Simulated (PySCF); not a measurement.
C₃H₁₁ClSi₂, SMILES CC[Si@@](C)([SiH3])Cl. Atoms are numbered in the order given.

```xyz
17

C     -2.0743    -1.1407     1.5239
C     -0.5636    -0.8926     1.4812
Si    -0.0022     0.2452     0.0887
C     -0.8567     1.9122     0.1636
Si     2.3341     0.4476     0.0104
Cl    -0.5584    -0.6654    -1.7253
H     -2.6354    -0.2081     1.6972
H     -2.3454    -1.8407     2.3304
H     -2.4313    -1.5701     0.5744
H     -0.2109    -0.4483     2.4317
H     -0.0175    -1.8474     1.3752
H     -0.5411     2.5578    -0.6706
H     -0.6182     2.4285     1.1085
H     -1.9504     1.7909     0.1025
H      2.9649    -0.9013    -0.1250
H      2.7423     1.2903    -1.1554
H      2.8561     1.0886     1.2603
```

Coordinates come from a r2SCAN-D4/def2-SVP optimisation. The structure was generated by enumeration; whether it is a known compound was not checked. One conformer was computed; it need not be the lowest.

Method: SMD-PBE0/def2-SVP (PySCF).

Solvation free energies are E(SMD) − E(gas) at the gas-phase geometry, for 1 M in both phases. In vacuum the dipole moment is 2.13 D.

```
solvent         ΔG(solv) (kcal/mol)  its non-electrostatic (CDS) part  dipole (D)
--------------  -------------------  --------------------------------  ----------
water                           1.9                               4.8        2.92
ethylethanoate                 -3.6                              -1.4        2.71
1-octanol                      -3.2                              -0.8        2.79
```
